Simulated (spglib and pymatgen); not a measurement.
Film: TbGaI, P-3m1 (No. 164), a = b = 4.1842 Å, c = 11.6625 Å, α = β = 90.00°, γ = 120.00°.

Substrate: GaN, P6₃mc (No. 186), a = b = 3.1889 Å, c = 5.1924 Å, α = β = 90.00°, γ = 120.00°; face (100).

Question: How well do low-index faces of TbGaI match GaN (100)? Give a small common cell within about 3 % in length and 1 % in angle.

Answer: One answer among several that fit: lattice matching after Zur and McGill, cells up to 250 Å², about 3 % in length and 1 % in angle, strain as put on the film; geometry alone, chemistry at the interface ignored.

| film face | film meshes | substrate meshes | area (Å²) | side 1 (Å) | side 2 (Å) | angle (°) | strain 1 (%) | strain 2 (%) |
|---|---|---|---|---|---|---|---|---|
| (001) | none | – | – | – | – | – | – | – |
| (100) | none | – | – | – | – | – | – | – |
| (110) | none | – | – | – | – | – | – | – |
| (012) | 4 | 14 | 231.8 | 15.90 | 16.45 | 62.4 | -1.1 | +2.3 |

GaN: Coordinates from mp-804 of the Materials Project (computed, not measured).

Coordinates from mp-1025099 of the Materials Project (computed, not measured). Worked out with spglib and pymatgen to 0.01 Å.
